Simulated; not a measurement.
CF₃O₃S (SMILES [O]S(=O)(=O)C(F)(F)F), doublet, geometry from GFN2-xTB, with bond 7-5 at 2.2 times its length; PBE/STO-3G run with an electronic-structure code.

The program was given this input:
Input for the program:
```yaml
crystal:
  periodic: [false, false, false]
  atoms:
    - {symbol: O, position_ang: [1.33325411, -0.33237078, 1.18743051]}
    - {symbol: S, position_ang: [0.96999845, -0.04063179, -0.16149096]}
    - {symbol: O, position_ang: [1.09792580, 1.29900405, -0.63653397]}
    - {symbol: O, position_ang: [0.91855510, -1.10694867, -1.10857983]}
    - {symbol: C, position_ang: [-0.98006226, 0.04105335, 0.16316644]}
    - {symbol: F, position_ang: [-1.17550676, 0.98824977, 1.03556612]}
    - {symbol: F, position_ang: [-1.75684180, -2.52686834, 1.16977563]}
    - {symbol: F, position_ang: [-1.53995844, 0.30752422, -0.98224630]}
basis:
  gaussian:
    orbitals: STO-3G
hamiltonian:
  xc: pbe
magnetization: {spin_polarized: true, initial_magnetization: 1}
```

It wrote (shortened):

```
Functional definition: PBE
610 factors; integrals over basis functions are off by at most 2.8e-5 eV
mean field evaluation 1: about -25761.2793 eV, gradient 4.9e1 eV
mean field evaluation 2: about -25274.7361 eV, gradient 9.6e1 eV
mean field evaluation 4: about -25769.9150 eV, gradient 2.5e1 eV
mean field evaluation 8: about -25778.1494 eV, gradient 1.5e1 eV
mean field evaluation 16: about -25790.1455 eV, gradient 9.3e-2 eV
mean field evaluation 32: about -25790.1515 eV, gradient 2.0e-5 eV
mean field evaluation 64: about -25785.4089 eV, gradient 1.6e1 eV
mean field evaluation 96: about -25788.5478 eV, gradient 9.0e-1 eV
mean field evaluation 128: about -25790.1030 eV, gradient 2.3e-1 eV
mean field evaluation 160: about -25790.1456 eV, gradient 2.3e-2 eV
mean field evaluation 192: about -25790.1298 eV, gradient 1.1e-1 eV
mean field -25790.15150085 eV, -947.7705864639 hartree, gradient 2.3e-6 eV, S^2 0.762653; 11 other end points of the search recorded, 0 dependent functions left out
reference -25790.15150995 eV, -947.7705867982 hartree; 37, 36 occupied and 7, 8 virtual orbitals, 610 factors
Total energy: -25790.15150995 eV, -947.7705867982 hartree
```
